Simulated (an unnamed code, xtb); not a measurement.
GFN2-xTB against B3LYP (VWN5)-D3(BJ) for [dimethyl diselenide]+, multiplicity 2. Each level is taken at its own relaxed geometries (xtb for GFN2-xTB; the unnamed code for the rest; where no basis is named, def2-TZVP; DFT functionals carry a dispersion term only where D3 is named).

The structure compared is the lowest at B3LYP (VWN5)-D3(BJ) among those that both levels reach and that pass the checks made (modes over 15 cm⁻¹, clear bonding, no singlet with degenerate open orbitals and, where defined, T1 under 0.022 for singlets or 0.03 for open shells and <S²> within 0.1 of the pure value). Its geometry at B3LYP (VWN5)-D3(BJ):

```xyz
10

C      1.9075    -1.4692     0.2001
Se     0.8243     0.0590     0.7928
Se    -0.8235    -0.0582    -0.7933
C     -1.9077     1.4691    -0.2000
H      2.7397    -1.5031     0.9010
H      2.2624    -1.2835    -0.8101
H      1.3111    -2.3752     0.2665
H     -1.3095     2.3745    -0.2587
H     -2.2685     1.2792     0.8074
H     -2.7358     1.5076    -0.9055
```
Charge +1, spin multiplicity 2.

```csv
quantity,GFN2-xTB,B3LYP (VWN5)-D3(BJ),GFN2-xTB − B3LYP (VWN5)-D3(BJ)
"dimethyl diselenide (C2v) above dimethyl diselenide (C2h) [another conformation, C–Se–Se–C torsions 0° against 180°] (kcal/mol)",2.8,2.4,+0.4
mean C–H bond (Å),1.088,1.087,+0.001
mean C–Se bond (Å),1.946,1.965,-0.019
mean Se–Se bond (Å),2.283,2.290,-0.007
highest mode (cm⁻¹),3022,3179,-157
harmonic zero-point energy (kcal/mol),45.26,47.15,-1.89
```

Energy differences are electronic, without zero-point terms. The ab initio and DFT runs are unrestricted. Only some starts were tried; other isomers or loose complexes may lie lower. Modes are matched by rank, not by symmetry. 

B3LYP (VWN5)-D3(BJ) is itself an approximate functional, so these are differences between two approximations. Differences are taken before rounding.
Like structures have the same bonds, angles within 12° and torsions within 30°; open shells and d-metal species must also agree within 0.045 Å and 12 % in the top mode, and such a diatomic may not be both longer by over 0.015 Å and stiffer by over 3 % at one level, to screen out the grossest mismatches of electronic state.
GFN2-xTB: This xTB method has no spin polarisation; the multiplicity only sets the occupations.
Bonds are judged by distance (1.2 times the sum of covalent radii, 1.32 for bridging hydrogen, 1.5 where pieces are held stiffly; atoms across a flat four-ring of two O, N, S or halogen bridges, and doubly bridged s-block atoms, are not joined).
